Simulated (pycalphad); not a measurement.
All values are pycalphad results on the COST 507 light-alloy database (1999) (1 atm), not direct measurements. The data set is of 1999 and partly superseded. Amounts are mole fractions of atoms.

Problem. Give the equilibrium state of Mg-11.38Al-15.76Cu (wt.%) at 800 K.

Solution. 
```
T = 800.00 K, P = 101325 Pa, N = 1 mol of atoms
G = -38186 J/mol, H = 18311 J/mol, S = 70.62 J/(mol K)  (SER reference)
chemical potentials (J/mol): Mg -33909, Al -47877, Cu -73419
phase             fraction      x(Mg)      x(Al)      x(Cu)
LIQUID              0.8627     0.7921     0.1296     0.0783
HCP_A3              0.1373     0.9765     0.0234   0.000111
```

Problem. Give the equilibrium state of Mg-11.38Al-15.76Cu (wt.%) at 700 K.

Solution. hcp, fraction 0.778, with 4.9 Al, <0.01 Cu wt.%; LAVES_C36, fraction 0.222, with 26.3 Al, 51.9 Cu wt.%.

Database names, with the compositions (at.%) that they take in these runs: LAVES_C36: Al 36 Mg 33 Cu 30. HCP_A3 is hcp.
